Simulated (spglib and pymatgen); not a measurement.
## Nd$_{3}$NiGe$_{2}$: one structure

```yaml
crystal:
  lattice:
    - [11.79751, 0.00000, 0.00000]
    - [0.00000, 4.26934, 0.00000]
    - [0.00000, 0.00000, 11.75780]
  atoms:
    - { symbol: Nd, position: [0.56054, 0.25000, 0.37209] }
    - { symbol: Nd, position: [0.43946, 0.75000, 0.62791] }
    - { symbol: Nd, position: [0.93946, 0.75000, 0.87209] }
    - { symbol: Nd, position: [0.06054, 0.25000, 0.12791] }
    - { symbol: Nd, position: [0.71680, 0.25000, 0.69573] }
    - { symbol: Nd, position: [0.28320, 0.75000, 0.30427] }
    - { symbol: Nd, position: [0.78320, 0.75000, 0.19573] }
    - { symbol: Nd, position: [0.21680, 0.25000, 0.80427] }
    - { symbol: Nd, position: [0.88270, 0.25000, 0.44364] }
    - { symbol: Nd, position: [0.11730, 0.75000, 0.55636] }
    - { symbol: Nd, position: [0.61730, 0.75000, 0.94364] }
    - { symbol: Nd, position: [0.38270, 0.25000, 0.05636] }
    - { symbol: Ni, position: [0.62854, 0.25000, 0.13320] }
    - { symbol: Ni, position: [0.37146, 0.75000, 0.86680] }
    - { symbol: Ni, position: [0.87146, 0.75000, 0.63320] }
    - { symbol: Ni, position: [0.12854, 0.25000, 0.36680] }
    - { symbol: Ge, position: [0.97566, 0.25000, 0.68737] }
    - { symbol: Ge, position: [0.02434, 0.75000, 0.31263] }
    - { symbol: Ge, position: [0.52434, 0.75000, 0.18737] }
    - { symbol: Ge, position: [0.47566, 0.25000, 0.81263] }
    - { symbol: Ge, position: [0.80293, 0.25000, 0.00666] }
    - { symbol: Ge, position: [0.19707, 0.75000, 0.99334] }
    - { symbol: Ge, position: [0.69707, 0.75000, 0.50666] }
    - { symbol: Ge, position: [0.30293, 0.25000, 0.49334] }
```

### Question
Give it as an XYZ file.

### Answer

```xyz
24
Lattice="11.7975 0.0000 0.0000 0.0000 4.2693 0.0000 0.0000 0.0000 11.7578" Properties=species:S:1:pos:R:3 pbc="T T T"
Nd     6.6130     1.0673     4.3750
Nd     5.1845     3.2020     7.3828
Nd    11.0833     3.2020    10.2539
Nd     0.7142     1.0673     1.5039
Nd     8.4565     1.0673     8.1803
Nd     3.3411     3.2020     3.5775
Nd     9.2398     3.2020     2.3014
Nd     2.5577     1.0673     9.4564
Nd    10.4137     1.0673     5.2162
Nd     1.3838     3.2020     6.5416
Nd     7.2826     3.2020    11.0951
Nd     4.5149     1.0673     0.6627
Ni     7.4152     1.0673     1.5661
Ni     4.3823     3.2020    10.1917
Ni    10.2811     3.2020     7.4450
Ni     1.5165     1.0673     4.3128
Ge    11.5104     1.0673     8.0820
Ge     0.2872     3.2020     3.6758
Ge     6.1859     3.2020     2.2031
Ge     5.6116     1.0673     9.5547
Ge     9.4726     1.0673     0.0783
Ge     2.3249     3.2020    11.6795
Ge     8.2237     3.2020     5.9572
Ge     3.5738     1.0673     5.8006
```

The structure is the DFT-relaxed one (GGA, GGA+U or r2SCAN) of Materials Project entry mp-1210073. Analysis: spglib and pymatgen, 0.01 Å.
